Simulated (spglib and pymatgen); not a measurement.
Simulated powder pattern, Fe Kα, λ = 1.93735 Å (kinematic, ideal powder, no thermal factors, no anomalous dispersion; the 14 strongest lines at most, above 1 %, up to 2θ = 90°):

| 2θ (°) | I/Imax (%) |
|---|---|
| 21.69 | 24 |
| 25.87 | 20 |
| 28.47 | 98 |
| 29.44 | 100 |
| 32.24 | 26 |
| 39.24 | 32 |
| 39.59 | 98 |
| 42.12 | 84 |
| 49.80 | 22 |
| 51.62 | 41 |
| 58.92 | 37 |
| 61.08 | 27 |
| 69.24 | 18 |
| 75.27 | 30 |

### Question
Which structure gives this pattern?
A) Cs2PdCl4, P4/mmm (No. 123), a = b = 7.5092 Å, c = 4.6735 Å, α = β = γ = 90.00°
B) CsCaCl3, I4/mcm (No. 140), a = b = 7.6264 Å, c = 10.9020 Å, α = β = γ = 90.00°
C) CsPbCl3, Amm2 (No. 38), a = 5.7636 Å, b = 11.1183 Å, c = 11.1344 Å, α = β = γ = 90.00°
D) Cs2CaCl4, I4/mmm (No. 139), a = b = 5.3916 Å, c = 17.3103 Å, α = β = γ = 90.00°

### Answer
D, Cs2CaCl4, I4/mmm (No. 139), a = b = 5.3916 Å, c = 17.3103 Å, α = β = γ = 90.00°

Other candidates: Cs2PdCl4, DFT-relaxed, Materials Project mp-1078085; CsCaCl3, DFT-relaxed, Materials Project mp-1206863; CsPbCl3, DFT-relaxed, Materials Project mp-675524.

Structure: Materials Project mp-1025185, relaxed with DFT. By spglib and pymatgen, symprec 0.01 Å.
